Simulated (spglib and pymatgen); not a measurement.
Y3PbC in Pm-3m

Space group Pm-3m (No. 221); a = b = c = 4.910 Å, α = β = γ = 90.00°

| atom | site | symmetry | x | y | z |
|---|---|---|---|---|---|
| Y | 3c | 4/mm.m | 0.0000 | 0.5000 | 0.5000 |
| Pb | 1a | m-3m | 0.0000 | 0.0000 | 0.0000 |
| C | 1b | m-3m | 0.5000 | 0.5000 | 0.5000 |

In the conventional cell, repeated periodically, the Y atom at (0.0000, 0.5000, 0.5000) of the first cell is replaced by Sc; no atom relaxes.

Which space group has the crystal after this change?

Tetragonal, point group 4/mmm (order 16, from 48), Pearson symbol tP5. (No energy is implied.) Sites in one of the equivalent settings:

Space group P4/mmm (No. 123); a = 4.9095 Å, b = 4.9095 Å, c = 4.9095 Å, α = 90.00°, β = 90.00°, γ = 90.00°

```tsv
atom	site	symmetry	x	y	z
Y	2e	mmm.	0.0000	0.5000	0.5000
Sc	1c	4/mmm	0.5000	0.5000	0.0000
Pb	1a	4/mmm	0.0000	0.0000	0.0000
C	1d	4/mmm	0.5000	0.5000	0.5000
```

Coordinates from mp-21017 of the Materials Project (computed, not measured). (spglib and pymatgen; tolerance 0.01 Å.)
